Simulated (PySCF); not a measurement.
Gas-phase reaction: 2 MoO2(OH)2 + 2 HO2 ⇌ Mo2O6 + 6 OH

Energies from PySCF (xtb for GFN2), thermal terms from the rigid-rotor harmonic-oscillator model, ideal gas at 1 bar. † marks an energy on the PBE0/def2-TZVP geometry and frequencies; other levels use their own. MP2 freezes the core. Open shells (unrestricted): HO2 (multiplicity 2), OH (multiplicity 2, electronic degeneracy 4); the rest are closed-shell singlets. GFN2 has no spin-polarisation term. Spin-orbit splitting is ignored; it lowers the true energy and changes the entropy of OH. B3LYP is the form with VWN-RPA correlation. Mo: scalar-relativistic def2 core potential, no spin-orbit coupling. No R ln 2 is added for the mirror-image form of MoO2(OH)2. MP2 isn't extrapolated to the basis-set limit; its ΔH°(298 K) is 739.4 kJ in def2-SVP and 764.6 kJ in def2-TZVPP. The harmonic model lacks anharmonicity and excited electronic states, which grow with temperature; levels with a mode under 35 cm⁻¹ are left out. Soft modes under 120 cm⁻¹ make the harmonic entropy rough for Mo2O6. Warning, point group unlike the PBE0 one: MoO2(OH)2 (GFN2-xTB).

```csv
level,"ΔE electronic, kJ","ΔH°(298 K), kJ","ΔS°(298 K), J/K","ΔG°(2000 K), kJ"
B3LYP/def2-TZVP†,842,800,369,54
GFN2-xTB,1533,1501,381,735
HF/def2-TZVP†,334,292,369,-453
MP2/def2-TZVPP†,806,765,369,19
PBE/def2-SVP,1051,1012,367,273
PBE/def2-TZVP†,965,923,369,178
PBE0/def2-TZVP,855,813,369,67
r2SCAN/def2-TZVP†,843,801,369,56
ωB97M-V/def2-TZVP†,864,822,369,76
```
ΔH° is lowest at HF/def2-TZVP† and highest at GFN2-xTB. No reference value is set beside these.
